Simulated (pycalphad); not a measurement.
**Phase fractions of Al-9.32W (at.%)**

All values are pycalphad results on the COST 507 light-alloy database (1999) (1 atm), not direct measurements. The data set is of 1999 and partly superseded. Phase fractions are per mole of atoms. Diffusion is slow at the low end, where real alloys seldom reach equilibrium.

```json
[
 {"T (K)": "1600", "liquid": "1.000", "AL4W": "-", "AL5W": "-", "AL12W": "-"},
 {"T (K)": "1550", "liquid": "0.784", "AL4W": "0.216", "AL5W": "-", "AL12W": "-"},
 {"T (K)": "1500", "liquid": "0.668", "AL4W": "0.332", "AL5W": "-", "AL12W": "-"},
 {"T (K)": "1450", "liquid": "0.617", "AL4W": "0.383", "AL5W": "-", "AL12W": "-"},
 {"T (K)": "1400", "liquid": "0.588", "AL4W": "0.412", "AL5W": "-", "AL12W": "-"},
 {"T (K)": "1350", "liquid": "0.570", "AL4W": "0.430", "AL5W": "-", "AL12W": "-"},
 {"T (K)": "1300", "liquid": "0.558", "AL4W": "0.442", "AL5W": "-", "AL12W": "-"},
 {"T (K)": "1250", "liquid": "0.550", "AL4W": "0.450", "AL5W": "-", "AL12W": "-"},
 {"T (K)": "1200", "liquid": "0.544", "AL4W": "0.456", "AL5W": "-", "AL12W": "-"},
 {"T (K)": "1125", "liquid": "0.446", "AL4W": "-", "AL5W": "0.554", "AL12W": "-"},
 {"T (K)": "1075", "liquid": "0.444", "AL4W": "-", "AL5W": "0.556", "AL12W": "-"},
 {"T (K)": "1025", "liquid": "0.442", "AL4W": "-", "AL5W": "0.558", "AL12W": "-"},
 {"T (K)": "975", "liquid": "0.442", "AL4W": "-", "AL5W": "0.558", "AL12W": "-"},
 {"T (K)": "925", "liquid": "-", "AL4W": "-", "AL5W": "0.181", "AL12W": "0.819"},
 {"T (K)": "875", "liquid": "-", "AL4W": "-", "AL5W": "0.181", "AL12W": "0.819"},
 {"T (K)": "825", "liquid": "-", "AL4W": "-", "AL5W": "0.181", "AL12W": "0.819"},
 {"T (K)": "775", "liquid": "-", "AL4W": "-", "AL5W": "0.181", "AL12W": "0.819"},
 {"T (K)": "725", "liquid": "-", "AL4W": "-", "AL5W": "0.181", "AL12W": "0.819"},
 {"T (K)": "675", "liquid": "-", "AL4W": "-", "AL5W": "0.181", "AL12W": "0.819"},
 {"T (K)": "625", "liquid": "-", "AL4W": "-", "AL5W": "0.181", "AL12W": "0.819"},
 {"T (K)": "575", "liquid": "-", "AL4W": "-", "AL5W": "0.181", "AL12W": "0.819"},
 {"T (K)": "525", "liquid": "-", "AL4W": "-", "AL5W": "0.181", "AL12W": "0.819"}
]
```

Database names, with the compositions (at.%) that they take in these runs: AL4W: Al 80 W 20; AL5W: Al 83 W 17; AL12W: Al 92 W 8.
